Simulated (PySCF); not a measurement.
Tautomers of CC(=O)CC#N. All species are isolated molecules in the gas phase. One relaxed conformer stands for each flexible species; it need not be the lowest. Strings in code marks are SMILES.

The vertical ionisation energy (Delta-SCF) from two functionals at the same geometries (CAM-B3LYP-D3(BJ)/def2-TZVP), both in PySCF: PBE-D3(BJ)/def2-TZVP and CAM-B3LYP-D3(BJ)/def2-TZVP. Delta-SCF ions had no search for a lower state. 

```csv
species,PBE-D3(BJ)/def2-TZVP (eV)
`CC(=O)CC#N`,9.89
`C=C(O)CC#N`,9.48
`C/C(O)=C/C#N`,9.31
`C/C(=C\C#N)O`,9.14
```

Q: What does CAM-B3LYP-D3(BJ)/def2-TZVP give for each?

A: 
- `CC(=O)CC#N`: 10.38
- `C=C(O)CC#N`: 9.71
- `C/C(O)=C/C#N`: 9.54
- `C/C(=C\C#N)O`: 9.38
Over these rows, drawn at random from the members with no instability flagged (it was tested for open shells, ions and some series alone), PBE minus CAM-B3LYP-D3(BJ): mean -0.30 eV, from -0.49 eV to -0.23 eV.
